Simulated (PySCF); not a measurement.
Gas-phase reaction: SnCl3 + H → SnHCl + 2 Cl

Method: PySCF energies plus ideal-gas RRHO corrections (1 bar). † marks an energy on the PBE0/def2-TZVP geometry and frequencies. MP2 and CCSD(T) freeze the core. Open shells (unrestricted): SnCl3 (multiplicity 2), H (multiplicity 2), Cl (multiplicity 2); the rest are closed-shell singlets. Spin-orbit splitting is ignored; it lowers the true energy and changes the entropy of Cl. Sn: scalar-relativistic def2 core potential, no spin-orbit coupling. SnCl3, SnHCl: computed as isolated molecules; such fragments, hydroxides, amides, oligomers or adducts are transient or little studied in the gas. MP2 isn't extrapolated to the basis-set limit. CCSD(T) isn't extrapolated to the basis-set limit.

CCSD(T)/def2-SVP† gives ΔH°(298 K) = 265 kJ.

Problem. What do MP2/def2-SVP†, r2SCAN/def2-TZVP†, BLYP/def2-TZVP† give?

Solution. MP2/def2-SVP†: 313 kJ; r2SCAN/def2-TZVP†: 345 kJ; BLYP/def2-TZVP†: 283 kJ. For scale, ΔH°(298 K) is 265 kJ at this level, 324 kJ at ωB97M-V/def2-TZVP†, and runs from 226 to 407 kJ over the 17 levels computed.
